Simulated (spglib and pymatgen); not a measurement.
Cs2Pt: hexagonal, a = 5.8071 Å, b = 5.8071 Å, c = 7.8973 Å, α = 90.00°, β = 90.00°, γ = 120.00°.

Compute d for (-1 3 -1) and (110) and their interplanar angle.

d(-1 3 -1) = 1.848 Å, d(110) = 2.904 Å, angle between normals 50.5°; both lie in the zone [1 -1 -4].

Give the spacings of the planes (0 3 -2) and (3 1 -1) and the angle between them.

d(0 3 -2) = 1.543 Å, d(3 1 -1) = 1.374 Å, angle between normals 45.9°; both lie in the zone [-1 -6 -9].

Give the spacings of the planes (-1 3 2) and (3 0 -1) and the angle between them.

d(-1 3 2) = 1.713 Å, d(3 0 -1) = 1.640 Å, angle between normals 85.6°; both lie in the zone [-3 5 -9].

Coordinates from mp-13548 of the Materials Project (computed, not measured). By spglib and pymatgen, symprec 0.01 Å.
